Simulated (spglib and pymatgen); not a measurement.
```yaml
crystal:
  lattice:
    - [4.88692, 0.00000, 0.00000]
    - [0.00000, 4.88692, 0.00000]
    - [0.00000, 0.00000, 4.88692]
  atoms:
    - { symbol: Y, position: [0.50000, 0.00000, 0.50000] }
    - { symbol: Y, position: [0.00000, 0.50000, 0.50000] }
    - { symbol: Y, position: [0.50000, 0.50000, 0.00000] }
    - { symbol: Sn, position: [0.00000, 0.00000, 0.00000] }
    - { symbol: C, position: [0.50000, 0.50000, 0.50000] }
```

Problem. Give the reciprocal lattice vectors (with 2π) and the volume of the Brillouin zone.

Solution. rows in 1/Å:
```
1.2857  0.0000  0.0000
0.0000  1.2857  0.0000
0.0000  0.0000  1.2857
```

Zone volume 2.125 Å⁻³.

Problem. Reduce the Γ-centred 5×5×5 Monkhorst–Pack mesh by symmetry and time reversal: how many points are left?

Solution. 10 of 125.

Structure: Materials Project mp-10608, relaxed with DFT. Analysis: spglib and pymatgen, 0.01 Å.
